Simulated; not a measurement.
Consider F vacancy in KCaF3 (P2_1/m), charge state +1. Calculation: PBE, PAW (plane waves to 420 eV).

Input file:

Input for a build of the program from before 0.2:
```yaml
crystal:
  lattice:
    - [12.42142538, 0.0, 0.03815634]
    - [0.0, 8.83259843, 0.0]
    - [-0.04723138, 0.0, 12.61094976]
  atoms:
    - { symbol: K, position: [0.4997213, 0.2472057, 0.2297071] }
    - { symbol: K, position: [0.4963232, 0.2510304, 0.7301054] }
    - { symbol: K, position: [0.9915628, 0.2489948, 0.2264038] }
    - { symbol: K, position: [0.9943997, 0.2444572, 0.7319248] }
    - { symbol: K, position: [-0.0028259, 0.7639997, 0.2610303] }
    - { symbol: K, position: [0.0068956, 0.7531022, 0.7729212] }
    - { symbol: K, position: [0.5070158, 0.7545511, 0.2709024] }
    - { symbol: K, position: [0.5052057, 0.751739, 0.7711263] }
    - { symbol: K, position: [0.2609443, 0.2408983, 0.4831265] }
    - { symbol: K, position: [0.2572238, 0.2455525, 0.9730374] }
    - { symbol: K, position: [0.7497402, 0.2439767, 0.4798818] }
    - { symbol: K, position: [0.7545784, 0.2478959, 0.9793754] }
    - { symbol: K, position: [0.2449709, 0.7562529, 0.0174984] }
    - { symbol: K, position: [0.2494005, 0.7662664, 0.5332637] }
    - { symbol: K, position: [0.7455268, 0.7514627, 0.0203176] }
    - { symbol: K, position: [0.7429638, 0.7531646, 0.5215532] }
    - { symbol: Ca, position: [0.0004741, 0.5001731, 0.0002838] }
    - { symbol: Ca, position: [-0.0149931, 0.4985202, 0.5099987] }
    - { symbol: Ca, position: [0.5013593, 0.5000377, -0.0015313] }
    - { symbol: Ca, position: [0.4996153, 0.5013767, 0.4998236] }
    - { symbol: Ca, position: [0.0002473, 0.0022674, -0.0005666] }
    - { symbol: Ca, position: [0.0011288, 0.000379, 0.4986679] }
    - { symbol: Ca, position: [0.5003331, 0.0004144, -0.0000488] }
    - { symbol: Ca, position: [0.5016737, -0.0002994, 0.4999807] }
    - { symbol: Ca, position: [0.253979, 0.4970962, 0.2388305] }
    - { symbol: Ca, position: [0.2501207, 0.5016667, 0.7487734] }
    - { symbol: Ca, position: [0.7500716, 0.5008623, 0.2497002] }
    - { symbol: Ca, position: [0.7489818, 0.500412, 0.7516566] }
    - { symbol: Ca, position: [0.2500409, 0.000617, 0.2506504] }
    - { symbol: Ca, position: [0.2507716, 0.00124, 0.7510103] }
    - { symbol: Ca, position: [0.7491743, 0.0011126, 0.2493364] }
    - { symbol: Ca, position: [0.7502919, -0.0008696, 0.749958] }
    - { symbol: F, position: [0.0448523, 0.2518693, 0.0139686] }
    - { symbol: F, position: [0.0447973, 0.2547973, 0.5096251] }
    - { symbol: F, position: [0.5423621, 0.2501423, 0.0140037] }
    - { symbol: F, position: [0.5378072, 0.2507216, 0.5125897] }
    - { symbol: F, position: [0.4589694, 0.7508485, 0.4839639] }
    - { symbol: F, position: [0.4563389, 0.7497274, 0.988441] }
    - { symbol: F, position: [0.9635935, 0.7468506, 0.481274] }
    - { symbol: F, position: [0.9604556, 0.7505635, 0.9909483] }
    - { symbol: F, position: [0.2043256, 0.2547755, 0.2713272] }
    - { symbol: F, position: [0.2064496, 0.2515669, 0.758716] }
    - { symbol: F, position: [0.7116477, 0.2512877, 0.2658326] }
    - { symbol: F, position: [0.7084447, 0.249583, 0.7635195] }
    - { symbol: F, position: [0.2880106, 0.7456472, 0.2406495] }
    - { symbol: F, position: [0.2915871, 0.7509077, 0.7380915] }
    - { symbol: F, position: [0.7886892, 0.7509696, 0.2360974] }
    - { symbol: F, position: [0.7950151, 0.749168, 0.7338221] }
    - { symbol: F, position: [0.1449449, 0.5480187, 0.8939891] }
    - { symbol: F, position: [0.6473079, 0.5429465, 0.3964098] }
    - { symbol: F, position: [0.6462767, 0.5475996, 0.8959476] }
    - { symbol: F, position: [0.3535788, 0.4490319, 0.1001612] }
    - { symbol: F, position: [0.3528924, 0.4573573, 0.6030456] }
    - { symbol: F, position: [0.8545261, 0.4551135, 0.1048421] }
    - { symbol: F, position: [0.8507172, 0.4494059, 0.6046717] }
    - { symbol: F, position: [0.3534441, 0.0444466, 0.1061175] }
    - { symbol: F, position: [0.3544957, 0.0360429, 0.6045132] }
    - { symbol: F, position: [0.8557345, 0.0435712, 0.1058872] }
    - { symbol: F, position: [0.85605, 0.0441412, 0.6035789] }
    - { symbol: F, position: [0.1475187, 0.9526481, 0.3961292] }
    - { symbol: F, position: [0.1458073, 0.9583246, 0.8943224] }
    - { symbol: F, position: [0.6465834, 0.957825, 0.39536] }
    - { symbol: F, position: [0.6462466, 0.955713, 0.8954766] }
    - { symbol: F, position: [0.38976, 0.4546779, 0.3556914] }
    - { symbol: F, position: [0.3953885, 0.4550301, 0.8538166] }
    - { symbol: F, position: [0.9022944, 0.4613132, 0.3523359] }
    - { symbol: F, position: [0.8971601, 0.4556422, 0.8544102] }
    - { symbol: F, position: [0.1025778, 0.5442764, 0.1518514] }
    - { symbol: F, position: [0.1080859, 0.5514498, 0.6349257] }
    - { symbol: F, position: [0.6017406, 0.5428179, 0.1475088] }
    - { symbol: F, position: [0.6032895, 0.5460481, 0.6454939] }
    - { symbol: F, position: [0.1059554, 0.9594258, 0.144455] }
    - { symbol: F, position: [0.1054245, 0.9573854, 0.6434699] }
    - { symbol: F, position: [0.603249, 0.9588518, 0.1459571] }
    - { symbol: F, position: [0.6056269, 0.9550779, 0.6443831] }
    - { symbol: F, position: [0.3952601, 0.0456561, 0.3554359] }
    - { symbol: F, position: [0.3957107, 0.0466238, 0.8549805] }
    - { symbol: F, position: [0.8979192, 0.0413534, 0.3533142] }
    - { symbol: F, position: [0.8965668, 0.0424018, 0.8542368] }
  symmetry: { detect: false }
basis:
  ecutwfc: 420
  ecutrho_ratio: 4
  xc_grid: 2
kpoints:
  mp_grid: { grid: [1, 1, 1] }
hamiltonian:
  xc: pbe
  dispersion: none
  pseudopotentials: { kind: paw }
total_charge: 1
scf:
  occupations: { method: fermi_dirac, width: 0.01 }
  n_bands: 339
  lower_state_search: "off"
relax:
  f_tol: 0.025
  max_steps: 70
  adjacent_minimum: "off"
  escape_saddle: false
output:
  forces: true
```

What the program printed (shortened: later set-up and iteration lines, positions, band rows cut):

```
Relaxation: its limit of steps is 70 (relax.max_steps)
WARN dft: RAYON_NUM_THREADS=4 ignored (pool sized by the plan → 4); use --threads N
Pseudopotentials: kind: paw
Pseudopotential: K, paw, valence charge 9
Pseudopotential: Ca, paw, valence charge 10
Pseudopotential: F, paw, valence charge 7
Functional definition: PBE
Crystal: 79 atoms, lattice volume = 1383.607 Å³
Basis set: ecut = 420 eV, 26999 PW (Γ), exchange–correlation on 180×120×180 points (8 copies of the dense FFT grid, shifted against one another)
Bands: 339, of which v1, the nominal top of the filled ones, is band 316 counted from 1 (315 counted from 0)
Symmetry: 1 space group operations
k-points: 1
Initial density: superposition of atomic densities (neutral atoms scaled as one to the charged cell's electrons …
Initial wavefunctions: pseudopotential atomic-orbital guess
Eigensolver: davidson (1 slots, one band per worker (no LLC map))
Functional: x = pbe(κ = 0.804, μ = 0.2195149727645171), c = pbe(β = 0.06672455060314922)
SCF iter   1: F=—  HF=-91813.686140 eV  |F-HF|=—  |Δ(HF+E_count)|=         —  Δρ=4.77e-3  dr2=2.88e-1  ethr=1.77e-3  ⟨swp⟩=9.0  Hψ=1662  notcnv=0  defer=13
all-band conjugate gradients solve this SCF's bands
preconditioner: auto → Resta (q_TF=auto, 2.394 Å⁻¹)
SCF iter   2: F=—  HF=-91813.631123 eV  |F-HF|=—  |Δ(HF+E_count)|=   5.50e-2  Δρ=1.55e-3  dr2=4.64e-2  ethr=4.55e-5  ⟨swp⟩=3.0  Hψ=713  notcnv=0  defer=18
SCF iter   3: F=—  HF=-91813.627519 eV  |F-HF|=—  |Δ(HF+E_count)|=   3.60e-3  Δρ=6.08e-4  dr2=1.76e-2  ethr=7.34e-6  ⟨swp⟩=3.0  Hψ=564  notcnv=0  defer=18
SCF iter   4: F=—  HF=-91813.630915 eV  |F-HF|=—  |Δ(HF+E_count)|=   3.40e-3  Δρ=1.90e-4  dr2=1.22e-3  ethr=2.79e-6  ⟨swp⟩=3.0  Hψ=646  notcnv=0  defer=18
SCF iter   5: F=—  HF=-91813.633729 eV  |F-HF|=—  |Δ(HF+E_count)|=   2.81e-3  Δρ=8.56e-5  dr2=9.17e-5  ethr=1.93e-7  ⟨swp⟩=3.0  Hψ=662  notcnv=0  defer=18
SCF iter   6: F=—  HF=-91813.633814 eV  |F-HF|=—  |Δ(HF+E_count)|=   8.45e-5  Δρ=9.23e-5  dr2=7.00e-5  ethr=2.47e-9  ⟨swp⟩=4.0  Hψ=1212  notcnv=0
SCF iter   7: F=-91813.633804 eV  HF=-91813.633803 eV  |F-HF|=1.24e-6  |Δ(HF+E_count)|=   1.10e-5  Δρ=1.01e-5  dr2=1.51e-6  ethr=2.47e-9  ⟨swp⟩=2.0  Hψ=1093  notcnv=0
SCF 1 converged in 7 iterations: F = -91813.633804 eV  dr2 = 1.51e-6
relax step   1: F+E_penalty+E_count = -91813.63380384 eV  Δ(F+E_penalty+E_count) = +0.000e0 eV  max|allowed force component| = 5.305e-1 eV/Å  Δτ_max = 0.0000 Å  (7 SCF iters, dr2 threshold 1.56e-5 eV, accepted)
density extrapolation: transplant  |δρ|_rms = 5.356e-2 e/Å³  SAD shift = 9.878e-2 e/Å³
SCF 2 converged in 6 iterations: F = -91813.680302 eV  dr2 = 5.05e-6
relax step   2: F+E_penalty+E_count = -91813.68030246 eV  Δ(F+E_penalty+E_count) = -4.650e-2 eV  max|allowed force component| = 2.288e-1 eV/Å  Δτ_max = 0.1372 Å  (6 SCF iters, dr2 threshold 1.76e-5 eV, accepted)
density extrapolation: transplant  |δρ|_rms = 5.355e-2 e/Å³  SAD shift = 6.377e-2 e/Å³
SCF 3 converged in 6 iterations: F = -91813.739313 eV  dr2 = 1.90e-6
relax step   3: F+E_penalty+E_count = -91813.73931321 eV  Δ(F+E_penalty+E_count) = -5.901e-2 eV  max|allowed force component| = 2.332e-2 eV/Å  Δτ_max = 0.0769 Å  (6 SCF iters, dr2 threshold 3.27e-6 eV, accepted)
SCF 4 converged in 4 iterations: F = -91813.739314 eV  dr2 = 2.07e-8
relax step   4: F+E_penalty+E_count = -91813.73931372 eV  Δ(F+E_penalty+E_count) = -5.167e-7 eV  max|allowed force component| = 2.339e-2 eV/Å  Δτ_max = 0.0000 Å  (4 SCF iters, accepted)
SCF converged after 4 iterations
Stability not checked (too_few_readings)
Free energy (F): -91813.739314 eV
Harris-Foulkes:  -91813.739314 eV  (|F-HF|=1.34e-8)
Internal energy: -91813.739314 eV  (E = F + TS)
E sigma→0 (E₀):  -91813.739314 eV
Fermi energy:    4.342733 eV
--- Per-component energies (eV) ---
  E_band       = -5653.773934
  E_kinetic    = 18258.849624
  E_local      = -50369.277017  (includes V_loc(G=0)·N_el)
  E_nonlocal   = 4661.287963
  E_hartree    = 18312.638710
  E_xc         = -8150.697091
  E_vxc        = -10236.345206  (∫ρ·V_xc dr)
  E_paw        = -35663.736678  (= ΣΔE_a)
  E_vpaw       = -4593.659451  (= ΣTr[D̂ρ^β])
  E_aug_tail   = 0.097017  (compensation charges beyond the density's cutoff)
  E_ewald      = -38862.901843
  E_smearing   = -0.000000  (= −TS)
  E_closure    = -0.000000  (closes the sum)
  E_deformation_potential = 12.685501  (in the stress; not in F)
  Σ components = -91813.739314   (vs F -91813.739314, Δ=0.00e0)
  [band-id]    e_kinetic+e_local+e_nonlocal+2·e_hartree+e_vxc+e_vpaw+e_augmentation_tail = -5653.769649   (vs E_band -5653.773934, Δ=4.29e-3)
--- Forces (eV/Å), atoms counted from 1 ---
  atom   1  K      0.00109423    -0.00250315    -0.00013163
  atom   2  K     -0.00021784    -0.00440129     0.00318654
  atom   3  K      0.00500278     0.00935199     0.00932731
  atom   4  K     -0.00312925     0.00156159     0.00374493
  atom   5  K      0.01360088    -0.01318600     0.00924613
  atom   6  K      0.00145833    -0.00223184     0.00383371
  atom   7  K     -0.00225057     0.00073660    -0.00494892
  atom   8  K      0.00177527     0.00473918     0.00200638
  atom   9  K     -0.01628801     0.01646459    -0.00625154
  atom  10  K      0.00330876    -0.00590439    -0.00320330
  atom  11  K     -0.01004531    -0.00224405    -0.00380808
  atom  12  K     -0.00113105    -0.00191933    -0.00190152
  atom  13  K      0.00406430     0.00197059     0.00714167
  atom  14  K     -0.00634906    -0.02075455    -0.01618773
  atom  15  K     -0.00135389     0.00170958    -0.00048247
  atom  16  K     -0.00164814    -0.00296588    -0.00213969
  atom  17  Ca    -0.00629131    -0.00568331     0.00084199
  atom  18  Ca    -0.00662562     0.00071784    -0.00339218
  atom  19  Ca    -0.00191143     0.00027913     0.00641925
  atom  20  Ca    -0.00897069    -0.00112508    -0.00589188
  atom  21  Ca    -0.00656971     0.00661341     0.00439199
  atom  22  Ca     0.01078470    -0.00007686    -0.01122972
  atom  23  Ca     0.00754822     0.00125553     0.00169518
  atom  24  Ca     0.00399792     0.00120179    -0.00866384
  atom  25  Ca    -0.01813909    -0.00351987    -0.00678496
  atom  26  Ca     0.00974216    -0.00699015    -0.00625220
  atom  27  Ca     0.00930085    -0.00140855    -0.00182479
  atom  28  Ca    -0.00565429    -0.00034866     0.01562284
  atom  29  Ca    -0.00882184     0.01024382     0.00830279
  atom  30  Ca     0.00275355     0.01349804     0.01683012
  atom  31  Ca    -0.00079535     0.00151775    -0.01327987
  atom  32  Ca    -0.00959333    -0.00168614     0.01360392
  atom  33  F      0.00082768     0.00212828    -0.00294431
  atom  34  F      0.00373282     0.00204431     0.00041622
  atom  35  F      0.00018464     0.00367831    -0.00383464
  atom  36  F     -0.00286579     0.00217328     0.00141744
  atom  37  F     -0.00216026     0.00539769    -0.00095139
  atom  38  F     -0.00548249    -0.00274991    -0.00023382
  atom  39  F      0.00184874    -0.01655226     0.00414020
  atom  40  F      0.00167164    -0.00088787    -0.00110673
  atom  41  F      0.00300830    -0.00793004     0.00325100
  atom  42  F     -0.00263070     0.00041253     0.00347115
  atom  43  F      0.00550279     0.00579937     0.00652432
  atom  44  F      0.00695919     0.00681822    -0.00204261
  atom  45  F     -0.00504111     0.00337474     0.00002365
  atom  46  F     -0.00519765    -0.00523726    -0.00207184
  atom  47  F     -0.00551703     0.00283562    -0.00295478
  atom  48  F     -0.00020156    -0.00758495    -0.00684141
  atom  49  F      0.00020891     0.00059744    -0.00695822
  atom  50  F      0.00250980     0.00180659     0.00481207
  atom  51  F      0.00104429     0.00120363    -0.00625503
  atom  52  F      0.01575081    -0.00763149    -0.02338684
  atom  53  F      0.00257502     0.00489132     0.00832421
  atom  54  F     -0.00233500     0.00156188    -0.00032256
  atom  55  F     -0.00115474     0.00323782     0.00165790
  atom  56  F     -0.00194004    -0.00201921     0.00011421
  atom  57  F     -0.00046874    -0.00148306    -0.00224054
  atom  58  F      0.00357000    -0.00038891     0.00455143
  atom  59  F      0.00427927     0.00377085    -0.00512096
  atom  60  F      0.00439802     0.00936976     0.01341401
  atom  61  F     -0.00061362     0.00026821    -0.00605125
  atom  62  F      0.00192200    -0.00109196     0.00777327
  atom  63  F      0.00017762    -0.00271546    -0.01042645
  atom  64  F      0.01530734    -0.00315382     0.00771701
  atom  65  F     -0.00395804     0.00259673    -0.00701859
  atom  66  F      0.00665466     0.00480767     0.00903847
  atom  67  F     -0.00256426     0.00040192    -0.00922089
  atom  68  F      0.00533522    -0.00181757     0.00862135
  atom  69  F     -0.00876480     0.00068693    -0.00403720
  atom  70  F     -0.00190569    -0.00012865     0.00432544
  atom  71  F      0.00445972    -0.00088607     0.00583247
  atom  72  F      0.00343020     0.00148282     0.00591836
  atom  73  F     -0.00663051     0.00338905    -0.00109402
  atom  74  F     -0.00315943    -0.00334269     0.00011053
  atom  75  F      0.00345089    -0.00342315    -0.00038570
  atom  76  F      0.00499347    -0.00008601     0.00147394
  atom  77  F     -0.00691586     0.00138839    -0.00452879
  atom  78  F      0.00714117     0.00070518     0.00445122
  atom  79  F     -0.00006871    -0.00264765    -0.00719429
  max |Σ_I F_I| component: 2.25e-5 eV/Å
--- Band table ---
  band table: none
--- Relaxed structure (4 steps of the walk, 4 accepted, 0 SCFs on fresh bases) ---
  F+E_penalty+E_count = -91813.73931372 eV   max|allowed force component| = 2.339e-2 eV/Å
```
